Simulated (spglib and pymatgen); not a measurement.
An unreduced description of a crystal follows.

```cif
data_F20K2Yb6
_chemical_formula_sum 'F20 K2 Yb6'
_space_group_name_H-M_alt 'P 1'
_space_group_IT_number 1
_cell_length_a 11.64823
_cell_length_b 8.23655
_cell_length_c 8.23655
_cell_angle_alpha 120.000
_cell_angle_beta 135.000
_cell_angle_gamma 45.000
loop_
_space_group_symop_operation_xyz
  'x, y, z'
loop_
_atom_site_label
_atom_site_type_symbol
_atom_site_fract_x
_atom_site_fract_y
_atom_site_fract_z
_atom_site_occupancy
F1 F 0.84439 0.58485 0.40263 1
F2 F 0.89439 0.69435 0.17563 1
F3 F 0.66739 0.14835 0.17563 1
F4 F 0.34839 0.69435 0.62963 1
F5 F 0.84439 0.92135 0.73913 1
F6 F 0.50789 0.92135 0.06613 1
F7 F 0.17139 0.25785 0.40263 1
F8 F 0.17139 0.92135 0.06613 1
F9 F 0.17139 0.25785 0.06613 1
F10 F 0.50789 0.58485 0.40263 1
F11 F 0.84439 0.58485 0.73913 1
F12 F 0.12139 0.69435 0.17563 1
F13 F 0.50789 0.25785 0.40263 1
F14 F 0.50789 0.92135 0.73913 1
F15 F 0.12139 0.69435 0.62963 1
F16 F 0.50789 0.25785 0.73913 1
F17 F 0.12139 0.14835 0.62963 1
F18 F 0.50789 0.58485 0.06613 1
F19 F 0.89439 0.14835 0.62963 1
F20 F 0.89439 0.14835 0.17563 1
K1 K 0.75789 0.42135 0.90263 1
K2 K 0.25789 0.42135 0.90263 1
Yb1 Yb 0.23603 0.92135 0.85891 1
Yb2 Yb 0.23603 0.46507 0.40263 1
Yb3 Yb 0.77975 0.92135 0.94635 1
Yb4 Yb 0.23603 0.92135 0.40263 1
Yb5 Yb 0.77975 0.92135 0.40263 1
Yb6 Yb 0.77975 0.37763 0.40263 1
```

**Question.** Determine the space group and list the independent atoms.

**Answer.** Cubic, point group m-3m, Pearson symbol cF112; the primitive cell holds 28 atoms. Sites, in one of the equivalent choices of origin:

Space group Fm-3m (No. 225); a = b = c = 11.648 Å, α = β = γ = 90.00°

```csv
atom,site,symmetry,x,y,z
K,8c,-43m,0.2500,0.2500,0.2500
Yb,24e,4m.m,0.0000,0.0000,0.2719
F,48h,m.m2,0.0000,0.1683,0.1683
F,32f,.3m,0.3865,0.3865,0.3865
```

The structure is the DFT-relaxed one (GGA, GGA+U or r2SCAN) of Materials Project entry mp-640562. Analysis: spglib and pymatgen, 0.01 Å.
